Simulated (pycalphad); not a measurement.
All values are pycalphad results on the COST 507 light-alloy database (1999) (1 atm), not direct measurements. The data set is of 1999 and partly superseded. Phase fractions are per mole of atoms. Kinetics are ignored, which matters at the lower temperatures.

Task: Give the equilibrium state of Ti-49.23Mn (wt.%) at 1237 °C.

Result: liquid, fraction 0.950, with 48.5 Mn wt.%; LAVES_C14, fraction 0.050, with 63.2 Mn wt.%.

Task: Give the equilibrium state of Ti-49.23Mn (wt.%) at 277 °C.

Result: ALPHA_TIMN, fraction 0.916, with 53.4 Mn wt.%; hcp, fraction 0.084, with 0.03 Mn wt.%.

Database names, with the compositions (at.%) that they take in these runs: LAVES_C14: Mn 60 Ti 40; ALPHA_TIMN: Ti 50 Mn 50.
